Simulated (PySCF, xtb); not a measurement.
C4H6N2, SMILES C/N=C(\C)C#N.

Harmonic wavenumbers (cm⁻¹) from GFN2-xTB run with xtb at its own minimum, in rising order: 36, 115, 153, 172, 257, 402, 484, 561, 568, 790, 979, 988, 1055, 1106, 1116, 1223, 1375, 1384, 1457, 1459, 1463, 1476, 1687, 2378, 2931, 2945, 2995, 3008, 3025, 3054.

Task: What does PBE-D3(BJ)/def2-SVP (PySCF 2.14.0) give at its own minimum? (The exact figures need the calculation; the answer reports its results.)

Result: 19, 105, 170, 182, 282, 412, 487, 581, 584, 748, 945, 970, 1033, 1043, 1116, 1214, 1318, 1342, 1396, 1398, 1408, 1423, 1656, 2273, 2917, 2971, 2986, 3047, 3064, 3103. Paired by order, the mean absolute difference is 32 cm⁻¹ and the zero-point energies are 58.1 and 57.5 kcal/mol.
